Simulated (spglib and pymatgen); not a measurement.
NdSbAu: hexagonal, a = 4.6203 Å, b = 4.6203 Å, c = 16.8517 Å, α = 90.00°, β = 90.00°, γ = 120.00°.

Problem. Give the spacings of the planes (1 3 -1) and (301) and the angle between them.

Solution. d(1 3 -1) = 1.107 Å, d(301) = 1.330 Å, angle between normals 46.8°; both lie in the zone [3 -4 -9].

Problem. Give the spacings of the planes (3 -1 -2) and (-2 1 1) and the angle between them.

Solution. d(3 -1 -2) = 1.489 Å, d(-2 1 1) = 2.289 Å, angle between normals 169.0°; both lie in the zone [111].

Problem. Compute d for (-1 -1 3) and (0 -1 2) and their interplanar angle.

Solution. d(-1 -1 3) = 2.137 Å, d(0 -1 2) = 3.614 Å, angle between normals 27.5°; both lie in the zone [121].

Coordinates from mp-1095305 of the Materials Project (computed, not measured). (spglib and pymatgen; tolerance 0.01 Å.)
